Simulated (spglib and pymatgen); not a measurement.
```cif
data_F16Rb4Tl4
_chemical_formula_sum 'Rb4 Tl4 F16'
_space_group_name_H-M_alt 'Pbcm'
_space_group_IT_number 57
_space_group_name_Hall '-P 2c 2b'
_cell_length_a 6.22204
_cell_length_b 8.29285
_cell_length_c 8.42603
_cell_angle_alpha 90.000
_cell_angle_beta 90.000
_cell_angle_gamma 90.000
loop_
_atom_site_label
_atom_site_type_symbol
_atom_site_symmetry_multiplicity
_atom_site_Wyckoff_symbol
_atom_site_fract_x
_atom_site_fract_y
_atom_site_fract_z
_atom_site_occupancy
Rb1 Rb 4 d 0.48359 0.31046 0.25000 1
Tl1 Tl 4 a 0.00000 0.00000 0.00000 1
F1 F 8 e 0.69689 0.07735 0.06720 1
F2 F 4 c 0.14123 0.25000 0.00000 1
F3 F 4 d 0.11397 0.97492 0.25000 1
```

Problem. Which lines does a powder of this crystal give with Cu Kα1 radiation (λ = 1.54056 Å)?

Solution. Simulated powder pattern, Cu Kα1, λ = 1.54056 Å (kinematic, ideal powder, no thermal factors, no anomalous dispersion; the 30 strongest lines at most, above 1 %, up to 2θ = 90°):

```csv
2θ (°),I/Imax (%),hkl
14.22,41,(100)
21.07,21,(002)
21.41,25,(020)
25.51,100,(102)
25.80,85,(120)
28.67,31,(200)
30.22,49,(022)
33.54,15,(122)
36.06,9.1,(220)
42.14,45,(222)
42.90,17,(004)
43.62,8.2,(040)
46.11,14,(140)
48.91,20,(302)
48.92,8.6,(042)
49.07,18,(320)
50.74,29,(124)
51.21,18,(142)
52.41,16,(204)
53.04,8.4,(240)
53.97,11,(322)
57.69,11,(242)
64.80,9.5,(144)
67.19,13,(324)
67.59,6.7,(342)
68.06,15,(422)
68.43,7.3,(106)
70.50,6.6,(244)
73.66,8.6,(162)
78.07,9.0,(226)
```

Coordinates from mp-27210 of the Materials Project (computed, not measured). Worked out with spglib and pymatgen to 0.01 Å.
